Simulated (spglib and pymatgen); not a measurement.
An unreduced description of a crystal follows.

```xyz
14
Lattice="2.9450 4.6730 0.0000 5.8899 0.0000 7.2250 2.9450 -4.6730 0.0000" Properties=species:S:1:pos:R:3 pbc="T T T"
Fe     6.1589    -1.4719     3.7127
Fe     3.2139     0.4512     0.1002
Na     3.2139     0.1302     3.7127
Na     6.1589     1.8262     5.5189
Na     3.2139     3.5221     0.1002
Na     6.1589     1.8262     1.9065
O      3.2139    -0.5088     1.4433
O      4.5709     1.4307     0.1002
O      6.1589    -0.5119     5.0558
O      4.8019    -2.4514     3.7127
O      4.5709     2.2216     3.7127
O      1.8569     1.4307     0.1002
O      6.1589    -0.5119     2.3696
O      9.1038    -0.5088     5.9821
```

### Question
Find the space group, the conventional cell and the occupied Wyckoff positions.

### Answer
Orthorhombic, point group mmm, Pearson symbol oS28; the primitive cell holds 14 atoms. Sites, in one of the equivalent choices of origin:

Space group Cmcm (No. 63); a = 5.890 Å, b = 9.346 Å, c = 7.225 Å, α = 90.00°, β = 90.00°, γ = 90.00°

```tsv
atom	site	symmetry	x	y	z
Na	4b	2/m..	0.0000	0.5000	0.0000
Na	4c	m2m	0.0000	0.1815	0.7500
Fe	4c	m2m	0.0000	0.1471	0.2500
O	8f	m..	0.0000	0.2498	0.0641
O	8g	..m	0.2304	0.0423	0.2500
```

Structure: Materials Project mp-19044, relaxed with DFT. (spglib and pymatgen; tolerance 0.01 Å.)
